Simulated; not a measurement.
(1-fluorocyclopropyl)methanol (C4H7FO), SMILES C(O)C1(F)CC1.

Geometry: TPSSh-D3(BJ)/def2-SVP. One conformer was computed; it need not be the lowest.

Two levels are set side by side: PBE/def2-SVPD and PBE0/def2-SVPD. Energy differences of separate SCF runs at the same geometry; the states with an electron removed or added have multiplicity 2 and 2. Differences are taken from unrounded values.

```csv
quantity,PBE
vertical ionisation energy (eV),9.77
vertical singlet–triplet gap (eV),6.60
```

Problem. These are the PBE values. What does PBE0 give? (Estimate from the structure and the level; the computed values follow.)

Solution. 
```tsv
quantity	PBE0	PBE minus PBE0
vertical ionisation energy (eV)	10.27	-0.51
vertical singlet–triplet gap (eV)	7.12	-0.52
```
